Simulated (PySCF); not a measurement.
Gas-phase reaction: SnH₃F + 2 SnF₃ + F₂ ⇌ 3 SnHF₃

Method: PySCF energies plus ideal-gas RRHO corrections (1 bar). † marks an energy on the PBE0/def2-TZVP geometry and frequencies. MP2 and CCSD(T) freeze the core. Open shells (unrestricted): SnF₃ (multiplicity 2); the rest are closed-shell singlets. Sn: scalar-relativistic def2 core potential, no spin-orbit coupling. SnH₃F, SnF₃, SnHF₃: computed as isolated molecules; such fragments, hydroxides, amides, oligomers or adducts are transient or little studied in the gas. MP2 isn't extrapolated to the basis-set limit; its ΔH°(298 K) is -824.3 kJ in def2-SVP and -848.0 kJ in def2-TZVPP. CCSD(T) isn't extrapolated to the basis-set limit; its ΔH°(298 K) is -782.0 kJ in def2-SVP and -811.5 kJ in def2-TZVPP. The harmonic model lacks anharmonicity and excited electronic states, which grow with temperature; levels with a mode under 35 cm⁻¹ are left out.

| level | ΔE electronic, kJ | ΔH°(298 K), kJ | ΔS°(298 K), J/K | ΔG°(800 K), kJ |
|---|---|---|---|---|
| CCSD(T)/def2-SVP† | -787 | -782 | -161 | -656 |
| HF/def2-TZVP† | -812 | -807 | -161 | -681 |
| MP2/def2-TZVPP† | -853 | -848 | -161 | -722 |
| PBE/def2-TZVP† | -733 | -728 | -161 | -602 |
| ωB97M-V/def2-TZVP† | -801 | -796 | -161 | -670 |
ΔH° is lowest at MP2/def2-TZVPP† and highest at PBE/def2-TZVP†. No reference value is set beside these.
